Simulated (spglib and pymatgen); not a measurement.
Space group Imm2 (No. 44); a = 5.076 Å, b = 8.670 Å, c = 8.601 Å, α = β = γ = 90.00°

| atom | site | symmetry | x | y | z |
|---|---|---|---|---|---|
| Y | 2a | mm2 | 0.0000 | 0.0000 | 0.9997 |
| Al | 2a | mm2 | 0.0000 | 0.0000 | 0.6496 |
| Al | 2a | mm2 | 0.0000 | 0.0000 | 0.3446 |
| Al | 4d | m.. | 0.5000 | 0.1520 | 0.4921 |
| Al | 2b | mm2 | 0.0000 | 0.5000 | 0.2728 |
| Al | 4d | m.. | 0.5000 | 0.2097 | 0.0072 |
| Cu | 8e | 1 | 0.2485 | 0.2527 | 0.2519 |
| Cu | 2b | mm2 | 0.5000 | 0.0000 | 0.2270 |

Task: Do the factor-group analysis of the Γ-point phonons.

Result: Point group mm2, 13 atoms in the primitive cell, 39 modes. Γ = 12A1 + 5A2 + 10B1 + 12B2. Acoustic: A1 + B1 + B2. IR active: 11A1 + 9B1 + 11B2. Raman active: 11A1 + 5A2 + 9B1 + 11B2. Silent: none. (Labels as in phonopy's character tables, standard setting.)

Coordinates from mp-1216017 of the Materials Project (computed, not measured). Analysis: spglib and pymatgen, 0.01 Å.
